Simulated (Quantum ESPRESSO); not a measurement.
How field gradients follow strain in BeS (F-43m)

```yaml
crystal:
  lattice:
    - [0.00000, 2.43515, 2.43515]
    - [2.43515, 0.00000, 2.43515]
    - [2.43515, 2.43515, 0.00000]
  atoms:
    - { symbol: Be, position: [0.00000, 0.00000, 0.00000] }
    - { symbol: S, position: [0.75000, 0.75000, 0.75000] }
```
The cell was made here from a computed Materials Project entry: atoms relaxed in the unchanged cell (PBE without dispersion, pw.x of a modified build of Quantum ESPRESSO, symmetry kept). The parent is BeS in F-43m; whether this form has been observed was not checked. Stability against distortions was not tested.

The last row's change in full: strained by +2 % along the cube axis and by -1 % across it, atoms relaxed (PBE, pw.x of Quantum ESPRESSO); the other rows go along the same path.

Method: field gradients by PBE PAW (JTH datasets; density from pw.x of Quantum ESPRESSO, gradients reconstructed from it by a script), 20 Ha, k-mesh 8×8×8 through Γ. Values are those of the named site's first atom. Cores are frozen. Against all-electron runs on small test molecules, this scheme's |Vzz| missed by −3 % on S. Be had no test against all-electron runs.

Unchanged cell: Vzz Be (a.u.) = 0.000, Vzz S (a.u.) = 0.000.

### Question
How do these values move along the path (axial strain (%): -2, -1, +1, +2)?

### Answer
| axial strain (%) | Vzz Be (a.u.) | Vzz S (a.u.) |
|---|---|---|
| -2 | 0.005 | -0.058 |
| -1 | 0.002 | -0.030 |
| 0 | 0.000 | 0.000 |
| +1 | -0.002 | 0.031 |
| +2 | -0.004 | 0.063 |

As single numbers, gradients under 0.02 a.u. lie near what cutoff and mesh leave (some 0.003 a.u. in our sweeps); these rows share cutoff and mesh counts, so their differences are steadier.
